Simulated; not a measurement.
# Stack of 1T-SbTeCl under Sb2Se3 quintuple layer, shifted by two thirds of the diagonal in a perpendicular field

Wanted: the out-of-plane response of the stack of 1T-SbTeCl under Sb2Se3 quintuple layer, shifted by two thirds of the diagonal. A positive field points along +c.

Main program and level: unnamed code; plane-wave DFT, r2SCAN-D4, built-in PAW, in the first sound run; inputs show where later runs differ.

### Step 1. The structure

The cell holds 8 atoms: 1 Cl, 3 Sb, 1 Te and 3 Se. Cell: a = 4.095 Å, b = 4.095 Å, c = 57.579 Å, α = 90.0°, β = 90.0°, γ = 120.0°. Regions: layer 1: 1T-SbTeCl, 3 atoms (1 Cl, 1 Sb and 1 Te); layer 2: Sb2Se3 quintuple layer, 5 atoms (3 Se and 2 Sb). Vacuum lies along c.

### Step 2. Relaxing the slab

The starting cell is a guess, so the in-plane lattice and the atoms are relaxed first, with the slab cut off from its images along the normal.

Input file input.yaml:

```yaml
crystal:
  lattice:
    - [4.095, 0.0, 0.0]
    - [-2.0475, 3.5463740285, 0.0]
    - [0.0, 0.0, 57.5789352397]
  atoms:
    - { symbol: Cl, position: [0.6666666667, 0.3333333333, 0.3846892949] }
    - { symbol: Sb, position: [0.0, 0.0, 0.405297943] }
    - { symbol: Te, position: [0.3333333333, 0.6666666667, 0.4346890948] }
    - { symbol: Se, position: [0.0, 0.0, 0.4902649749] }
    - { symbol: Sb, position: [0.3333333333, 0.6666666667, 0.5189212881] }
    - { symbol: Se, position: [0.6666666667, 0.3333333333, 0.5527878399] }
    - { symbol: Sb, position: [0.0, 0.0, 0.5866543919] }
    - { symbol: Se, position: [0.3333333333, 0.6666666667, 0.6153107051] }
  periodic: [true, true, false]
kpoints:
  mp_grid: { grid: [12, 12, 1] }
hamiltonian:
  xc: r2scan
  dispersion: d4
scf:
  occupations: { method: fermi_dirac, width: 0.05 }
  convergence: { dr2_threshold: 1.0e-09 }
relax:
  f_tol: 0.004
  max_steps: 90
  cell: {}
output:
  write_potential: true
  write_density: true
  volumetric_format: npy
```

Launch:

```
> dft run input.yaml --threads 8 --pin off --max-ram 12288MiB --backend cpu --events-out ev --progress --plain --runs-dir out
```

Numbers of over 12 decimals in the logs are rounded to 6 here.

What it wrote:

```text
Warning: relax.cell: scf.convergence.dr2_threshold = 1e-9 eV is looser than the 1.47626309364e-10 eV advised for a relaxation that steers and ends on the stress (1e-10 eV for each atom of the cell: 8, times the square of relax.cell.stress_2d_tol = 0.05 N/m over 23.3 Å (the atoms' height at the walk's start and 5 Å past either face), 2.148e-2 GPa, over a crystal's default 0.05). What an SCF threshold leaves in a stress goes as its square root, and in the free energy as the threshold itself, and one threshold admits the most on a small cell: [figures from the program's tests cut] Set scf.convergence.dr2_threshold to 1.47626309364e-10 eV or tighter. [rest of the remark cut]
Engine: dft, x86_64-unknown-linux-gnu
Pseudopotentials: kind: paw
Pseudopotential: Cl, paw, valence charge 7, recommended cutoff 500 eV (meta_gga), Cl.paw
Pseudopotential: Sb, paw, valence charge 15, recommended cutoff 500 eV (meta_gga), Sb.paw
Pseudopotential: Te, paw, valence charge 16, recommended cutoff 500 eV (meta_gga), Te.paw
Pseudopotential: Se, paw, valence charge 16, recommended cutoff 500 eV (meta_gga), Se.paw
Functional definition: r2SCAN
  parameter k0 = 0.174
  parameter k1 = 0.065
  parameter a1 = 4.9479
  exchange = r2scan_x(k0 = k0, k1 = k1, a1 = a1)
  correlation = r2scan_c
Crystal: 8 atoms, lattice volume = 836.184 Å³
Basis set: ecut = 500 eV, 21335 PW (Γ), exchange–correlation on 120×120×1728 points (64 copies of the dense FFT grid, shifted against one another)
Bands: 70, of which v1, the nominal top of the filled ones, is band 58 counted from 1 (57 counted from 0)
Symmetry: 6 space group operations
Space group: P3m1 (ITA 156), of the structure as read, at distance tolerance 9.4e-5 Å
k-points: 19 of 144 (time reversal used)
Non-local potential: Cl, projectors of the file, l = 0: 2, l = 1: 2, l = 2: 2
Non-local potential: Sb, projectors of the file, l = 0: 2, l = 1: 2, l = 2: 2, l = 3: 2
Non-local potential: Te, projectors of the file, l = 0: 2, l = 1: 2, l = 2: 2, l = 3: 2
Non-local potential: Se, projectors of the file, l = 0: 2, l = 1: 2, l = 2: 3, l = 3: 1
PAW form: soft (Blöchl's): semilocal exchange-correlation on the pseudo side does not see the compensation charge
PAW frozen core: Cl, regenerated for the run's functional (the file was generated under x = pbe(κ = 0.804, μ = 0.219515), c = pbe(β = 0.066725))
PAW frozen core: Sb, regenerated for the run's functional (the file was generated under x = pbe(κ = 0.804, μ = 0.219515), c = pbe(β = 0.066725))
PAW frozen core: Te, regenerated for the run's functional (the file was generated under x = pbe(κ = 0.804, μ = 0.219515), c = pbe(β = 0.066725))
PAW frozen core: Se, regenerated for the run's functional (the file was generated under x = pbe(κ = 0.804, μ = 0.219515), c = pbe(β = 0.066725))
PAW one-centre angular grid: Cl, 302 points (default); XC on 160 Gauss nodes
PAW one-centre angular grid: Sb, 590 points (default); XC on 160 Gauss nodes
PAW one-centre angular grid: Te, 590 points (default); XC on 160 Gauss nodes
PAW one-centre angular grid: Se, 590 points (default); XC on 160 Gauss nodes
Initial density: superposition of atomic densities (neutral atoms: chi_scale 0, normalization atom), corrected by the library's trained network
Initial wavefunctions: pseudopotential atomic-orbital guess
Functional: x = r2scan, c = r2scan; τ floored in thin density (d = 2e-4 eV/Å³)
SCF iter   1: F=—  HF=-44013.141744 eV  |F-HF|=—  |Δ(HF+E_count)|=         —  Δρ=2.37e-3  dr2=8.55e-2  dr2_τ=1.38e-2  ethr=1.77e-3  ⟨swp⟩=17.1  Hψ=8070  notcnv=0  defer=19
preconditioner: auto → Resta (q_TF=auto, 1.963 Å⁻¹)  ε∞=1.9  [insulator: Δε(μ)=0.858 eV  Ē_g=9.108 eV  σ=0.050 eV  W_gap=1.00  n_scr=124 (ndim 8)  ℏωp=8.5 eV  f_vac=0.714  D(μ)=0.00/eV (n_scr^D=0)  ε∞_Penn≈1.9  vacuum switching on, ρ_ref=6.0e-3 e/Å³]
SCF iter   2: F=—  HF=-44013.197899 eV  |F-HF|=—  |Δ(HF+E_count)|=   5.62e-2  Δρ=1.88e-3  dr2=6.07e-1  dr2_τ=1.87e-3  ethr=7.37e-5  ⟨swp⟩=4.9  Hψ=3963  notcnv=0  defer=48
SCF iter   3: F=—  HF=-44013.217879 eV  |F-HF|=—  |Δ(HF+E_count)|=   2.00e-2  Δρ=2.14e-3  dr2=1.05e0  dr2_τ=1.95e-3  ethr=7.37e-5  ⟨swp⟩=3.7  Hψ=1922  notcnv=0  defer=49
SCF iter   4: F=—  HF=-44013.176720 eV  |F-HF|=—  |Δ(HF+E_count)|=   4.12e-2  Δρ=9.82e-4  dr2=1.13e-1  dr2_τ=8.96e-5  ethr=7.37e-5  ⟨swp⟩=3.0  Hψ=1839  notcnv=0  defer=48
SCF iter   5: F=—  HF=-44013.173415 eV  |F-HF|=—  |Δ(HF+E_count)|=   3.30e-3  Δρ=3.20e-4  dr2=5.55e-3  dr2_τ=4.03e-5  ethr=7.37e-5  ⟨swp⟩=2.2  Hψ=1544  notcnv=0  defer=48
SCF iter   6: F=—  HF=-44013.173170 eV  |F-HF|=—  |Δ(HF+E_count)|=   2.45e-4  Δρ=1.22e-4  dr2=1.95e-4  dr2_τ=8.04e-6  ethr=4.79e-6  ⟨swp⟩=2.4  Hψ=1672  notcnv=0  defer=48
SCF iter   7: F=—  HF=-44013.173168 eV  |F-HF|=—  |Δ(HF+E_count)|=   2.63e-6  Δρ=5.99e-5  dr2=3.19e-5  dr2_τ=7.20e-7  ethr=1.68e-7  ⟨swp⟩=2.8  Hψ=1881  notcnv=0  defer=48
SCF iter   8: F=—  HF=-44013.173183 eV  |F-HF|=—  |Δ(HF+E_count)|=   1.50e-5  Δρ=2.94e-5  dr2=6.80e-5  dr2_τ=7.41e-7  ethr=2.75e-8  ⟨swp⟩=2.9  Hψ=2226  notcnv=0  defer=48
SCF iter   9: F=—  HF=-44013.173179 eV  |F-HF|=—  |Δ(HF+E_count)|=   3.80e-6  Δρ=1.43e-5  dr2=5.41e-6  dr2_τ=9.27e-8  ethr=2.75e-8  ⟨swp⟩=2.2  Hψ=1615  notcnv=0  defer=48
SCF iter  10: F=—  HF=-44013.173461 eV  |F-HF|=—  |Δ(HF+E_count)|=   2.82e-4  Δρ=6.42e-6  dr2=3.39e-7  dr2_τ=1.31e-8  ethr=4.67e-9  ⟨swp⟩=2.3  Hψ=1792  notcnv=0  defer=49
SCF iter  11: F=—  HF=-44013.173462 eV  |F-HF|=—  |Δ(HF+E_count)|=   8.02e-7  Δρ=2.01e-6  dr2=6.68e-8  dr2_τ=1.85e-9  ethr=2.92e-10  ⟨swp⟩=3.0  Hψ=2174  notcnv=0  defer=49
SCF iter  12: F=—  HF=-44013.173462 eV  |F-HF|=—  |Δ(HF+E_count)|=   8.44e-8  Δρ=6.93e-7  dr2=2.22e-8  dr2_τ=1.74e-10  ethr=5.76e-11  ⟨swp⟩=2.7  Hψ=2001  notcnv=0  defer=49
SCF iter  13: F=—  HF=-44013.173462 eV  |F-HF|=—  |Δ(HF+E_count)|=   1.37e-8  Δρ=7.51e-7  dr2=1.43e-7  dr2_τ=2.36e-10  ethr=1.91e-11  ⟨swp⟩=2.9  Hψ=1773  notcnv=0  defer=49  recentre
SCF iter  14: F=—  HF=-44013.173462 eV  |F-HF|=—  |Δ(HF+E_count)|=   6.16e-9  Δρ=4.00e-7  dr2=5.49e-9  dr2_τ=4.93e-11  ethr=1.91e-11  ⟨swp⟩=2.5  Hψ=1617  notcnv=0  defer=49
SCF iter  15: F=—  HF=-44013.173462 eV  |F-HF|=—  |Δ(HF+E_count)|=   3.09e-9  Δρ=1.80e-7  dr2=2.54e-9  dr2_τ=1.73e-11  ethr=4.73e-12  ⟨swp⟩=3.0  Hψ=1972  notcnv=0  defer=49
SCF iter  16: F=-44013.173462 eV  HF=-44013.173462 eV  |F-HF|=8.73e-10  |Δ(HF+E_count)|=  3.93e-10  Δρ=7.73e-8  dr2=9.18e-11  dr2_τ=1.52e-12  ethr=1.00e-12  ⟨swp⟩=8.8  Hψ=7976  notcnv=0
SCF 1 converged in 16 iterations: F = -44013.173462 eV  dr2 = 9.18e-11
[...]
Initial wavefunctions: pseudopotential atomic-orbital guess (no wavefunctions were taken with the density)
iter 1 solved again at ethr=8.15e-7 eV; its pass at ethr=3.10e-3 eV (dr2=9.46e-4 eV) is discarded
SCF iter   1: F=—  HF=-44013.816722 eV  |F-HF|=—  |Δ(HF+E_count)|=         —  Δρ=3.92e-6  dr2=4.82e-8  dr2_τ=6.22e-8  ethr=8.15e-7  ⟨swp⟩=5.5  Hψ=12770  notcnv=0  defer=1
eigensolver tolerance schedule: the retry pair's looser diagonalisation over-reported the residual by 19636.39 of it (diagonalisation noise at an unbounded share of the residual, at the tolerance the schedule requests for it); recorded, not acted on — ethr = c·dr2/N_el stays at c = 1.0e-1
preconditioner: auto → Resta (q_TF=auto, 1.967 Å⁻¹)  ε∞=1.8  [insulator: Δε(μ)=0.560 eV  Ē_g=9.533 eV  σ=0.050 eV  W_gap=0.99  n_scr=126 (ndim 8)  ℏωp=8.8 eV  f_vac=0.712  D(μ)=0.01/eV (n_scr^D=0)  ε∞_Penn≈1.8  vacuum switching on, ρ_ref=6.6e-3 e/Å³]
SCF iter   2: F=—  HF=-44013.816999 eV  |F-HF|=—  |Δ(HF+E_count)|=   2.78e-4  Δρ=2.44e-6  dr2=1.81e-7  dr2_τ=4.97e-9  ethr=4.15e-11  ⟨swp⟩=6.3  Hψ=5083  notcnv=0  defer=1
SCF iter   3: F=—  HF=-44013.816999 eV  |F-HF|=—  |Δ(HF+E_count)|=   5.24e-9  Δρ=1.87e-6  dr2=2.38e-7  dr2_τ=2.50e-9  ethr=4.15e-11  ⟨swp⟩=2.0  Hψ=1522  notcnv=0  defer=1
SCF iter   4: F=—  HF=-44013.816999 eV  |F-HF|=—  |Δ(HF+E_count)|=   5.01e-9  Δρ=1.29e-6  dr2=1.02e-8  dr2_τ=1.08e-9  ethr=4.15e-11  ⟨swp⟩=1.7  Hψ=1422  notcnv=0  defer=1
SCF iter   5: F=—  HF=-44013.816999 eV  |F-HF|=—  |Δ(HF+E_count)|=   5.48e-9  Δρ=8.32e-7  dr2=1.04e-8  dr2_τ=4.68e-10  ethr=8.75e-12  ⟨swp⟩=3.1  Hψ=1981  notcnv=0  defer=1
SCF iter   6: F=—  HF=-44013.816999 eV  |F-HF|=—  |Δ(HF+E_count)|=   3.70e-9  Δρ=2.99e-7  dr2=1.31e-9  dr2_τ=8.14e-11  ethr=8.75e-12  ⟨swp⟩=1.7  Hψ=1590  notcnv=0  defer=1
iter 7 met the thresholds in force, and the SCF goes on: an eigenvalue changes by 2.59 meV, over its tolerance of 1.09 meV (output.eigenvalues, Limitations)
SCF iter   7: F=-44013.816999 eV  HF=-44013.816999 eV  |F-HF|=4.66e-10  |Δ(HF+E_count)|=  5.68e-10  Δρ=1.58e-7  dr2=3.10e-10  dr2_τ=1.32e-11  ethr=1.00e-12  ⟨swp⟩=16.2  Hψ=8624  notcnv=0
iter 8 met the thresholds in force, and the SCF goes on: an eigenvalue changes by 2.07 meV, over its tolerance of 1.02 meV (output.eigenvalues, Limitations)
SCF iter   8: F=-44013.816999 eV  HF=-44013.816999 eV  |F-HF|=1.24e-10  |Δ(HF+E_count)|=  3.71e-10  Δρ=5.65e-8  dr2=2.18e-11  dr2_τ=9.92e-13  ethr=1.00e-12  ⟨swp⟩=7.2  Hψ=6866  notcnv=0
Mixer restart at iter 8: flushing history
SCF iter   9: F=-44013.816999 eV  HF=-44013.816999 eV  |F-HF|=7.71e-10  |Δ(HF+E_count)|=  5.75e-10  Δρ=7.74e-8  dr2=1.11e-9  dr2_τ=1.83e-12  ethr=1.00e-12  ⟨swp⟩=1.1  Hψ=1336  notcnv=0  κ⁻¹=1.0e0(r=1)
SCF iter  10: F=-44013.816999 eV  HF=-44013.816999 eV  |F-HF|=2.18e-10  |Δ(HF+E_count)|=    0.00e0  Δρ=4.35e-8  dr2=4.00e-10  dr2_τ=6.40e-13  ethr=1.00e-12  ⟨swp⟩=8.6  Hψ=7231  notcnv=0
SCF 7 converged in 10 iterations: F = -44013.816999 eV  dr2 = 4.00e-10
relax step   7: F+E_penalty+E_count = -44013.81699933 eV  Δ(F+E_penalty+E_count) = +1.564e-4 eV  max|allowed force component| = 3.605e-3 eV/Å  Δτ_max = 0.0000 Å  P = -0.002 N/m  Ω = 825.141 Å³  fix = [c, alpha, beta]  reactions: c -0.000 N/m  stress off target by 2.19e-3 N/m on what of the cell is left free  SCF on the basis re-selected at this cell (its energy is not comparable with the rows above)  (10 SCF iters)
basis re-selected at this cell: Δ(F+E_penalty+E_count) = +1.564e-4 eV, ΔP = -0.001 N/m vs the last step (what re-selecting the basis moved, of the pressure what is left beyond the Pulay correction that the steps carried, after the strain that the cell walked since its last selection, with what the two solves' SCF thresholds leave and, on support functions, any second-order correction that the steps lacked; it is no m [...]
WARN: The output density's exchange-correlation potential varies sharply where the density is thin. Do not read a vacuum level from v_tot or v_xc, or from such a field of the output density. On a cell that repeats whose density bears no net charge and no dipole along the vacuum's axis use v_es (v_loc + v_h of the components); under efield.dipole_correction with no amplitude use v_es + v_field, which holds any externa [...]
SCF converged after 10 iterations
an eigenvalue changed by more than its tolerance at an iteration that met the thresholds in force, so the SCF went on 2 times, its first undamped step at iteration 8: the last check found none over its tolerance
Free energy (F): -44013.816999 eV
Harris-Foulkes:  -44013.816999 eV  (|F-HF|=2.18e-10)
Internal energy: -44013.816870 eV  (E = F + TS)
E sigma→0 (E₀):  -44013.816935 eV
Entropy (-TS):   -0.000129 eV (-0.016 meV/atom)
Fermi energy:    -5.775404 eV
--- Per-component energies (eV) ---
  E_band       = -3698.014640
  E_kinetic    = 1310.065645
  E_local      = -812541.621310  (includes V_loc(G=0)·N_el)
  E_nonlocal   = -982.846615
  E_hartree    = 405304.937244
  E_xc         = -894.183613
  E_vxc        = -869.753387  (∫ρ·V_xc dr)
  E_paw        = -24927.193024  (= ΣΔE_a)
  E_vpaw       = -1274.573671  (= ΣTr[D̂ρ^β])
  E_aug_tail   = -0.000628  (compensation charges beyond the density's cutoff)
  E_vtau       = 50.837560  (kinetic-family band-sum trace: ∫τ·v_τ [+ j·A + Jᵃ·Aᵃ] dr)
  E_ewald      = 388721.621700
  E_disp       = -0.968519  (pairwise vdW)
  E_core_change = -3.627751  (= ΣΔE_core)
  E_smearing   = -0.000129  (= −TS)
  E_closure    = 0.000000  (closes the sum)
  Σ components = -44013.816999   (vs F -44013.816999, Δ=0.00e0)
--- Forces (eV/Å), atoms counted from 1 ---
  atom   1  Cl     0.00000000     0.00000000     0.00049551
  atom   2  Sb     0.00000000    -0.00000000    -0.00352746
  atom   3  Te     0.00000000    -0.00000000     0.00360451
  atom   4  Se     0.00000000     0.00000000     0.00161516
  atom   5  Sb     0.00000000    -0.00000000    -0.00305808
  atom   6  Se     0.00000000     0.00000000     0.00045883
  atom   7  Sb     0.00000000     0.00000000     0.00269300
  atom   8  Se     0.00000000    -0.00000000    -0.00228328
  max |Σ_I F_I| component: 1.80e-6 eV/Å
--- 2D stress c σ (N/m, compression-positive) ---
       -0.002188      -0.000000      -0.000000
        0.000000      -0.002188      -0.000000
       -0.000000      -0.000000      -0.000000
  P = ½ c Tr σ = -0.0022 N/m
--- Band table (eV; the first three rows and the last of 19) ---
  k-point 0: bands = [... 54 lower, -6.8341, -6.6810, -6.6810, -6.1348, -5.5591, -4.7050, -4.7050, -4.0762, ... 8 higher]
  k-point 1: bands = [... 54 lower, -6.8533, -6.7712, -6.4673, -6.1195, -5.2202, -4.7869, -4.5813, -3.8443, ... 8 higher]
  k-point 2: bands = [... 54 lower, -6.9784, -6.8468, -6.4602, -6.1847, -4.8971, -4.3041, -4.1135, -3.8983, ... 8 higher]
  k-point 18: bands = [... 54 lower, -7.9124, -6.9881, -6.7936, -6.5498, -4.2238, -3.3797, -3.3708, -3.3489, ... 8 higher]
  the weakly bound empty levels are not read free of the cell's end (no_gap_told)
--- Relaxed structure (6 steps of the walk, 6 accepted, 1 SCFs on fresh bases) ---
  F+E_penalty+E_count = -44013.81699933 eV   max|allowed force component| = 3.605e-3 eV/Å   (the final SCF, on the basis selected at the relaxed cell)
  cell:  # Å, volume = 825.1414 Å³
    - [4.067870, 0, 0]
    - [-2.033935, 3.522879, 0]
    - [0, 0, 57.5789352397]
  atoms:
    - { symbol: Cl, position: [0.666667, 0.333333, 0.378276] }
    - { symbol: Sb, position: [-9.092234210903408e-17, 1.734723475976806e-17, 0.406832] }
    - { symbol: Te, position: [0.333333, 0.666667, 0.437544] }
    - { symbol: Se, position: [-8.833459521442751e-17, 1.7347234759768083e-17, 0.494285] }
    - { symbol: Sb, position: [0.333333, 0.666667, 0.520800] }
    - { symbol: Se, position: [0.666667, 0.333333, 0.553180] }
    - { symbol: Sb, position: [-9.356822548882229e-17, 1.7347234759768074e-17, 0.585646] }
    - { symbol: Se, position: [0.333333, 0.666667, 0.612052] }
```

The job ended after 7.3 min (8 threads of Intel Xeon Platinum 8259CL at 2.50GHz (Skylake/Cascade Lake), shared host; peak memory 5 GiB).

Relaxation path:

| step | energy less that of the first step (eV) | largest force component (eV/Å) | volume (Å³) |
| --- | --- | --- | --- |
| 1 | 0.0000 | 1.9953 | 836.18 |
| 2 | -0.5099 | 0.6676 | 837.46 |
| 3 | -0.6368 | 0.3676 | 827.10 |
| 4 | -0.6435 | 0.0111 | 826.64 |
| 5 | -0.6436 | 0.0097 | 825.15 |
| 6 | -0.6437 | 0.0036 | 825.14 |
| 7* | -0.6435 | 0.0036 | 825.14 |

Relaxation steps marked * repeat the geometry before them on a plane-wave basis chosen anew for their cell, so energy and pressure can jump there.

The run keeps the 6 symmetry operations that it works with, so distortions that break them were not tested.

| cell as run | before | after | change |
| --- | --- | --- | --- |
| a (Å) | 4.095 | 4.068 | -0.7 % |
| b (Å) | 4.095 | 4.068 | -0.7 % |

The atoms that moved most (Å, along periodic axes as changes of fractional coordinates times the final cell, across vacuum about the mean position):

| atom | dx | dy | dz | length |
| --- | --- | --- | --- | --- |
| Cl1 | 0.000 | 0.000 | -0.369 | 0.369 |
| Se4 | 0.000 | 0.000 | 0.231 | 0.231 |
| Se8 | 0.000 | 0.000 | -0.188 | 0.188 |
| Te3 | 0.000 | 0.000 | 0.164 | 0.164 |
| Sb5 | 0.000 | 0.000 | 0.108 | 0.108 |
| Sb2 | 0.000 | 0.000 | 0.088 | 0.088 |
| Sb7 | 0.000 | 0.000 | -0.058 | 0.058 |
| Se6 | 0.000 | 0.000 | 0.023 | 0.023 |

This step gave:

| Quantity | Value |
| --- | --- |
| energy at zero smearing | -44013.8169 eV |

The lattice constant a goes from 4.095 to 4.068 Å.

(Part 1 of 4 ends here.)

[Logs are printed without paths, hosts, clocks, repeated set-up lines and the standing remarks that a program may print on its own settings, such as how far it seeks lower states.]

[Hosts, paths, dates, database ids (printed as entryN), source tags and the programs' standing remarks are cut or masked in the printed files.]

[Maps of the electrostatic potential energy from the program leave out the sawtooth potential of an applied field or a dipole correction, so their vacuum need not be flat; planar profiles and work functions include it.]
